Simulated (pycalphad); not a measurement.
Computed with pycalphad from the COST 507 light-alloy database (1999), at 1 atm. The database dates from 1999; later assessments differ in places, in temperatures and in the compounds included. Amounts are mole fractions of atoms.

Problem. Give the equilibrium state of Zn-41.81Sn (wt.%) at 600 K.

Solution. 
```
T = 600.00 K, P = 101325 Pa, N = 1 mol of atoms
G = -30785 J/mol, H = 13888 J/mol, S = 74.45 J/(mol K)  (SER reference)
chemical potentials (J/mol): Zn -28072, Sn -37641
phase             fraction      x(Zn)      x(Sn)
LIQUID              0.5299     0.4666     0.5334
HCP_ZN              0.4701     0.9982     0.0018
```

Problem. Give the equilibrium state of Zn-41.81Sn (wt.%) at 470 K.

Solution. 
```
T = 470.00 K, P = 101325 Pa, N = 1 mol of atoms
G = -21958 J/mol, H = 4638 J/mol, S = 56.59 J/(mol K)  (SER reference)
chemical potentials (J/mol): Zn -20655, Sn -25251
phase             fraction      x(Zn)      x(Sn)
HCP_ZN              0.7152     0.9995    0.00046
BCT_A5              0.2848     0.0059     0.9941
```

HCP_ZN is hcp (Zn); BCT_A5 is bct (Sn).
